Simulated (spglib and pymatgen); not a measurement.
**Tb$_{2}$FeCo$_{3}$: a form to analyse**

A powder of Tb₂FeCo₃ is trigonal.

Simulated powder pattern, Cu Kα, λ = 1.54184 Å (kinematic, ideal powder, no thermal factors, no anomalous dispersion; the 18 strongest lines at most, above 1 %, up to 2θ = 90°):

```csv
2θ (°),I/Imax (%)
21.03,20
34.41,66
36.02,60
40.68,51
41.39,100
42.77,39
42.82,20
61.64,12
62.69,24
65.79,9.8
66.40,24
67.41,19
68.92,12
72.54,22
76.40,19
83.75,11
86.55,9.6
88.04,9.4
```

Problem. What lattice and cell parameters give these lines?

Solution. Centring R, a = b = 5.2126 Å, c = 11.9634 Å, α = β = 90.00°, γ = 120.00°. Lines: 21.03° (1 0 -1 1), 34.41° (1 1 -2 0), 36.02° (1 0 -1 4), 40.68° (0 2 -2 1), 41.39° (1 1 -2 3), 42.77° (0 1 -1 5), 42.82° (2 0 -2 2), 61.64° (3 0 -3 0), 62.69° (2 1 -3 4), 65.79° (0 1 -1 8), 66.40° (3 0 -3 3)+(0 3 -3 3), 67.41° (1 2 -3 5), 68.92° (0 2 -2 7), 72.54° (2 2 -4 0), 76.40° (2 0 -2 8), 83.75° (1 3 -4 4), 86.55° (1 2 -3 8), 88.04° (3 1 -4 5). The structure behind the pattern has space group R-3m, hexagonal axes (No. 166); the lines alone need not fix it.

Structure: Materials Project mp-1217710, relaxed with DFT. (spglib and pymatgen; tolerance 0.01 Å.)
